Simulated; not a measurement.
**SiGe: a form to analyse**

A model phase of SiGe is cubic.

Simulated powder pattern, Cu Kα, λ = 1.54184 Å (kinematic, ideal powder, no thermal factors, no anomalous dispersion; the 18 strongest lines at most, above 1 %, up to 2θ = 90°):

```json
[
 {"2θ (°)": "29.75", "I/Imax (%)": "39"},
 {"2θ (°)": "34.49", "I/Imax (%)": "100"},
 {"2θ (°)": "49.57", "I/Imax (%)": "70"},
 {"2θ (°)": "58.89", "I/Imax (%)": "17"},
 {"2θ (°)": "61.78", "I/Imax (%)": "24"},
 {"2θ (°)": "72.72", "I/Imax (%)": "11"},
 {"2θ (°)": "80.49", "I/Imax (%)": "6.7"},
 {"2θ (°)": "83.03", "I/Imax (%)": "30"}
]
```

**Question.** Index the lines and give the lattice centring and cell parameters.

**Answer.** With 1/d² = (h² + k² + l²)/a², the values of sin²θ stand in the ratios 3 : 4 : 8 : 11 : 12 : 16 : 19 : 20. Centring F, a = 5.2015 Å, b = 5.2015 Å, c = 5.2015 Å, α = 90.00°, β = 90.00°, γ = 90.00°. Lines: 29.75° (111), 34.49° (200), 49.57° (220), 58.89° (311), 61.78° (222), 72.72° (400), 80.49° (331), 83.03° (420). The structure behind the pattern has space group Fm-3m (No. 225); the lines alone need not fix it.

The structure was relaxed: r2SCAN, not spin-polarised, no dispersion term. The cell is a decorated prototype, which may or may not be a known phase. (spglib and pymatgen; tolerance 0.01 Å.)
